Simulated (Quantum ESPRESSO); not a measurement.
Field gradients of K$_{2}$LiYCl$_{6}$ from PBE PAW (JTH datasets; density from pw.x of a modified build of Quantum ESPRESSO, gradients reconstructed from it by a script). The input of pw.x:

```
&CONTROL
  calculation = 'scf'
  prefix = 'x'
  pseudo_dir = './pseudo'
  outdir = './out'
  tprnfor = .true.
/
&SYSTEM
  ibrav = 0
  nat = 10
  ntyp = 4
  ecutwfc = 50
  ecutrho = 200
  occupations = 'fixed'
  nbnd = 41
/
&ELECTRONS
  conv_thr = 1e-11
/
ATOMIC_SPECIES
K 39.098 K.GGA_PBE-JTH.UPF
Li 6.940 Li.GGA_PBE-JTH.UPF
Y 88.906 Y.GGA_PBE-JTH.UPF
Cl 35.450 Cl.GGA_PBE-JTH.UPF
CELL_PARAMETERS angstrom
    0.000000000000     5.201235000000     5.201235000000
    5.201235000000     0.000000000000     5.201235000000
    5.201235000000     5.201235000000     0.000000000000
ATOMIC_POSITIONS crystal
K      0.750000000000     0.750000000000     0.750000000000
K      0.250000000000     0.250000000000     0.250000000000
Li     0.500000000000     0.500000000000     0.500000000000
Y      0.000000000000     0.000000000000    -0.000000000000
Cl     0.747010000000     0.252990000000     0.252990000000
Cl     0.252990000000     0.747010000000     0.747010000000
Cl     0.252990000000     0.747010000000     0.252990000000
Cl     0.747010000000     0.252990000000     0.747010000000
Cl     0.252990000000     0.252990000000     0.747010000000
Cl     0.747010000000     0.747010000000     0.252990000000
K_POINTS automatic
4 4 4 0 0 0
```
The geometry is a computed Materials Project entry, not a measured one. It is K2LiYCl6 in Fm-3m; whether this form has been observed was not checked. Stability against distortions was not tested. The run has no spin polarisation.

Vzz is the sum of three terms, each taken along its main axis: the smooth valence density, the ions (nucleus and frozen core) with the augmentation charges of all other spheres, and the all-electron minus smooth density in the atom's own sphere. The split hangs on the datasets.  Cores are frozen. Against all-electron runs on small test molecules, this scheme's |Vzz| missed by −3 to −9 % on Cl.

```json
[
 {"site": "Cl (atoms 5, 6, 7, 8, 9, 10)", "smooth valence density": "-0.176", "ions and other spheres": "0.199", "own sphere": "(withheld)", "Vzz (a.u.)": "(withheld)"}
]
```

### Question
Some entries are withheld; supply them.

### Answer

- Cl (atoms 5, 6, 7, 8, 9, 10), own sphere: 0.403
- Cl (atoms 5, 6, 7, 8, 9, 10), Vzz (a.u.): 0.426
